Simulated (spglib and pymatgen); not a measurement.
```cif
data_Mg2O12V4
_chemical_formula_sum 'Mg2 V4 O12'
_space_group_name_H-M_alt 'C2/m'
_space_group_IT_number 12
_space_group_name_Hall '-C 2y'
_cell_length_a 9.76733
_cell_length_b 3.53531
_cell_length_c 7.05547
_cell_angle_alpha 90.000
_cell_angle_beta 106.116
_cell_angle_gamma 90.000
loop_
_atom_site_label
_atom_site_type_symbol
_atom_site_symmetry_multiplicity
_atom_site_Wyckoff_symbol
_atom_site_fract_x
_atom_site_fract_y
_atom_site_fract_z
_atom_site_occupancy
Mg1 Mg 2 c 0.50000 0.50000 0.50000 1
V1 V 4 i 0.22134 0.00000 0.17661 1
O1 O 4 i 0.21306 0.50000 0.08261 1
O2 O 4 i 0.07618 0.00000 0.25956 1
O3 O 4 i 0.36687 0.00000 0.37686 1
```

Q: Treat the ions as point charges Mg +2, V +5, O -2: what are the Madelung potentials and the lattice sum per formula unit?

A: Ewald energy -450.18 eV per MgV2O6 (-43435 kJ/mol). Potentials: Mg (2c) -29.29 V, V (4i) -51.26 V, O (4i at 0.213, 0.500, 0.083) 34.20 V, O (4i at 0.076, 0.000, 0.260) 24.55 V, O (4i at 0.367, 0.000, 0.377) 23.55 V (zero of potential: the cell average). This is the point-charge term alone, without repulsion, polarisation or covalency.

Structure: Materials Project mp-504510, relaxed with DFT. (spglib and pymatgen; tolerance 0.01 Å.)
